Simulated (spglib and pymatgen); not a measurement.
## CrBiTeO6 structure problem

A powder of CrBiTeO$_{6}$ is trigonal.

Simulated powder pattern, Cu Kα, λ = 1.54184 Å (kinematic, ideal powder, no thermal factors, no anomalous dispersion; the 18 strongest lines at most, above 1 %, up to 2θ = 90°):

```csv
2θ (°),I/Imax (%)
19.52,12
21.45,7.2
26.44,100
34.15,33
35.77,7.4
41.07,6.0
43.70,25
50.28,35
56.60,24
58.79,10
61.14,11
69.77,7.1
71.92,4.3
72.89,6.9
78.13,9.9
80.02,9.1
83.01,7.7
85.80,5.7
```

**Question.** Index the lines and give the lattice centring and cell parameters.

**Answer.** Centring P, a = b = 5.251 Å, c = 10.042 Å, α = β = 90.00°, γ = 120.00°. Lines: 19.52° (1 0 -1 0), 21.45° (1 0 -1 1), 26.44° (1 0 -1 2), 34.15° (1 1 -2 0), 35.77° (0004), 41.07° (1 0 -1 4), 43.70° (2 0 -2 2), 50.28° (2 -1 -1 4)+(1 1 -2 4), 56.60° (3 -1 -2 2)+(2 1 -3 2), 58.79° (1 0 -1 6), 61.14° (3 0 -3 0), 69.77° (2 0 -2 6), 71.92° (2 2 -4 0), 72.89° (3 0 -3 4), 78.13° (3 1 -4 2)+(4 -1 -3 2), 80.02° (2 1 -3 6)+(3 -1 -2 6), 83.01° (2 2 -4 4)+(4 -2 -2 4), 85.80° (1 1 -2 8)+(2 -1 -1 8). The structure behind the pattern has space group P-31c (No. 163); the lines alone need not fix it.

Coordinates from mp-1226306 of the Materials Project (computed, not measured). (spglib and pymatgen; tolerance 0.01 Å.)
